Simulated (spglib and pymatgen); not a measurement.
Film: La2Ga7Au, P4mm (No. 99), a = b = 4.4278 Å, c = 10.4392 Å, α = β = γ = 90.00°.

Substrate: TiO2, P4₂/mnm (No. 136), a = b = 4.5998 Å, c = 2.9592 Å, α = β = γ = 90.00°; face (100).

Q: How well do low-index faces of La2Ga7Au match TiO2 (100)? Give a small common cell within about 3 % in length and 1 % in angle.

A: This is not unique; one that fits is lattice matching after Zur and McGill, cells up to 250 Å², about 3 % in length and 1 % in angle, strain as put on the film; geometry alone, chemistry at the interface ignored.

```
film face  film meshes  substrate meshes  area (Å²)  side 1 (Å)  side 2 (Å)  angle (°)  strain 1 (%)  strain 2 (%)
---------  -----------  ----------------  ---------  ----------  ----------  ---------  ------------  ------------
(001)                9                13      177.0       10.00       18.18       76.8          +1.0          -0.4
(100)             none                 –          –           –           –          –             –             –
(110)             none                 –          –           –           –          –             –             –
(101)                4                15      204.2        8.88       23.00       90.0          +0.2          +1.4
```

TiO2: The structure is the DFT-relaxed one (GGA, GGA+U or r2SCAN) of Materials Project entry mp-2657.

Structure: Materials Project mp-1223761, relaxed with DFT. Analysis: spglib and pymatgen, 0.01 Å.
